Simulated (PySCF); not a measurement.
Gas-phase reaction: H3SiPH2 + H2 ⇌ PH3 + SiH4

Computed with PySCF (xtb for GFN2) and rigid-rotor harmonic-oscillator thermochemistry at 1 bar. † marks an energy on the PBE0/def2-TZVP geometry and frequencies; other levels use their own. CCSD(T) freezes the core. All species are closed-shell singlets. B3LYP is the form with VWN-RPA correlation. CCSD(T) isn't extrapolated to the basis-set limit.

| level | ΔH°(298 K), kJ |
|---|---|
| B3LYP/def2-TZVP† | -6 |
| BLYP/def2-TZVP† | -4 |
| CCSD(T)/def2-SVP† | ___ |
| GFN2-xTB | ___ |
| PBE/def2-SVP | 1 |
| PBE/def2-TZVP† | 9 |
| PBE0/def2-QZVP† | ___ |
| LDA/def2-TZVP† | 10 |
| ωB97M-V/def2-TZVP† | ___ |

Q: Some entries are withheld; supply them.

A: 
- CCSD(T)/def2-SVP†, ΔH°(298 K), kJ: -15
- GFN2-xTB, ΔH°(298 K), kJ: -48
- PBE0/def2-QZVP†, ΔH°(298 K), kJ: 5
- ωB97M-V/def2-TZVP†, ΔH°(298 K), kJ: 1
